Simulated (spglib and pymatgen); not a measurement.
## Pr₅Sn₃: one structure

Space group I4/mcm (No. 140); a = b = 12.636 Å, c = 6.394 Å, α = β = γ = 90.00°

```csv
atom,site,symmetry,x,y,z
Pr,16k,m..,0.2156,0.0826,0.0000
Pr,4b,-42m,0.0000,0.5000,0.2500
Sn,8h,m.2m,0.1599,0.3401,0.0000
Sn,4a,422,0.0000,0.0000,0.2500
```

**Question.** Compute the powder pattern for neutron radiation (λ = 1.5401 Å).

**Answer.** Simulated powder pattern, neutron, λ = 1.5401 Å (kinematic, ideal powder, no thermal factors, coherent scattering alone; the 30 strongest lines at most, above 1 %, up to 2θ = 90°):

```
2θ (°)  d (Å)  I/Imax (%)                hkl
------  -----  ----------  -----------------
27.88   3.197          18              (002)
29.02   3.073          44              (321)
31.32   2.853          55              (202)
31.63   2.825          63              (420)
32.36   2.764         100              (411)
34.46   2.600          34              (222)
40.08   2.247          27              (402)
40.92   2.203          27              (521)
41.39   2.179          17              (332)
50.03   1.821          16              (323)
51.05   1.787          15        (710)+(550)
52.22   1.750          43              (413)
55.31   1.659          12              (730)
57.60   1.599          21              (004)
58.43   1.578          15              (523)
59.17   1.560          38        (712)+(552)
60.15   1.537          49              (642)
60.78   1.522          17        (811)+(741)
62.28   1.489          16              (660)
63.05   1.473          13              (732)
64.61   1.441          15              (831)
65.88   1.416          15              (802)
67.21   1.391          35              (424)
75.16   1.263          13        (813)+(743)
80.53   1.191          16        (714)+(554)
81.46   1.180          23              (415)
83.97   1.151          14              (734)
87.57   1.113          33  (11 2 1)+(10 5 1)
88.24   1.106          14              (824)
89.94   1.090          21              (664)
```

Structure: Materials Project mp-570696, relaxed with DFT. (spglib and pymatgen; tolerance 0.01 Å.)
